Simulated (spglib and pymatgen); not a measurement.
IrRh in R-3m

```cif
data_Ir3Rh3
_chemical_formula_sum 'Ir3 Rh3'
_space_group_name_H-M_alt 'R-3m :H'
_space_group_IT_number 166
_space_group_name_Hall '-R 3 2"'
_cell_length_a 2.70885
_cell_length_b 2.70885
_cell_length_c 13.25397
_cell_angle_alpha 90.000
_cell_angle_beta 90.000
_cell_angle_gamma 120.000
loop_
_atom_site_label
_atom_site_type_symbol
_atom_site_symmetry_multiplicity
_atom_site_Wyckoff_symbol
_atom_site_fract_x
_atom_site_fract_y
_atom_site_fract_z
_atom_site_occupancy
Ir1 Ir 3 a 0.00000 0.00000 0.00000 1
Rh1 Rh 3 b 0.00000 0.00000 0.50000 1
```

Q: How many optical modes are there at Γ, of which symmetry, and which show in IR and Raman spectra?

A: Point group -3m, 2 atoms in the primitive cell, 6 modes. Γ = 2A2u + 2Eu. Acoustic: A2u + Eu. IR active: A2u + Eu. Raman active: none. Silent: none. (Labels as in phonopy's character tables, standard setting.)

Coordinates from mp-1223919 of the Materials Project (computed, not measured). By spglib and pymatgen, symprec 0.01 Å.
